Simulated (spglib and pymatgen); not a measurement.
YAl$_{3}$ in Pm-3m

Space group Pm-3m (No. 221); a = 4.2400 Å, b = 4.2400 Å, c = 4.2400 Å, α = 90.00°, β = 90.00°, γ = 90.00°

| atom | site | symmetry | x | y | z |
|---|---|---|---|---|---|
| Y | 1a | m-3m | 0.0000 | 0.0000 | 0.0000 |
| Al | 3c | 4/mm.m | 0.0000 | 0.5000 | 0.5000 |

**Question.** Generate every atomic position in the conventional cell.

**Answer.** 4 atoms, in fractional coordinates:

```
atom       x       y       z
----  ------  ------  ------
Y     0.0000  0.0000  0.0000
Al    0.0000  0.5000  0.5000
Al    0.5000  0.0000  0.5000
Al    0.5000  0.5000  0.0000
```

Structure: Materials Project mp-11231, relaxed with DFT. By spglib and pymatgen, symprec 0.01 Å.
